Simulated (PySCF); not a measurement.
Gas-phase reaction: 2 InCl3 + F2 → 2 InF + 3 Cl2

Energies from PySCF (xtb for GFN2), thermal terms from the rigid-rotor harmonic-oscillator model, ideal gas at 1 bar. † marks an energy on the PBE0/def2-TZVP geometry and frequencies; other levels use their own. CCSD(T) freezes the core. All species are closed-shell singlets. B3LYP is the form with VWN-RPA correlation. In: scalar-relativistic def2 core potential, no spin-orbit coupling. CCSD(T) isn't extrapolated to the basis-set limit.

| level | ΔH°(298 K), kJ |
|---|---|
| B3LYP/def2-TZVP† | (withheld) |
| CCSD(T)/def2-TZVPP† | (withheld) |
| GFN2-xTB | (withheld) |
| HF/def2-TZVP† | 378 |
| PBE/def2-TZVP† | 258 |
| r2SCAN/def2-TZVP† | 347 |
| LDA/def2-TZVP† | (withheld) |
| ωB97X-V/def2-TZVP† | 353 |

### Question
Some entries are withheld; supply them.

### Answer

- B3LYP/def2-TZVP†, ΔH°(298 K), kJ: 243
- CCSD(T)/def2-TZVPP†, ΔH°(298 K), kJ: 344
- GFN2-xTB, ΔH°(298 K), kJ: 14
- LDA/def2-TZVP†, ΔH°(298 K), kJ: 300
